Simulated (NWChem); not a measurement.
|  | SMILES | formula | geometry optimised at |
|---|---|---|---|
| A | c1cn[nH]c1 | C3H4N2 | PBE0/def2-SVP |
| B | CC(F)=C=CF | C4H4F2 | PBE0/def2-SVP |
| C | C/C=N/C#N | C3H4N2 | PBE0/def2-SVP |
| D | C1=NCN=C1 | C3H4N2 | PBE0/def2-SVP |

**Question.** Rank by solvation free energy in water, lowest first, as NWChem gives it at PBE0/def2-SVP with SMD on gas-phase geometries. Flexible species stand in one conformer each, which need not be the lowest.

**Answer.** D (-12.5 kcal/mol), A (-6.2 kcal/mol), C (-4.9 kcal/mol), B (0.7 kcal/mol)
